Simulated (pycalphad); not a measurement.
CALPHAD calculation (pycalphad, COST 507 light-alloy database (1999)), 1 atm. The database dates from 1999; later assessments differ in places, in temperatures and in the compounds included. Amounts are mole fractions of atoms. Kinetics are ignored, which matters at the lower temperatures.

Question: Give the equilibrium state of Ti-0.73Fe (at.%) at 750 K.

Answer: HCP_A3, fraction 0.986, with 0.02 Fe at.%; FETI, fraction 0.014, with 50.0 Fe at.%.

Question: Give the equilibrium state of Ti-0.73Fe (at.%) at 1000 K.

Answer: HCP_A3, fraction 0.892, with 0.07 Fe at.%; BCC_A2, fraction 0.108, with 6.2 Fe at.%.

Database names, with the compositions (at.%) that they take in these runs: FETI: Ti 50 Fe 50. BCC_A2 is bcc; HCP_A3 is hcp.
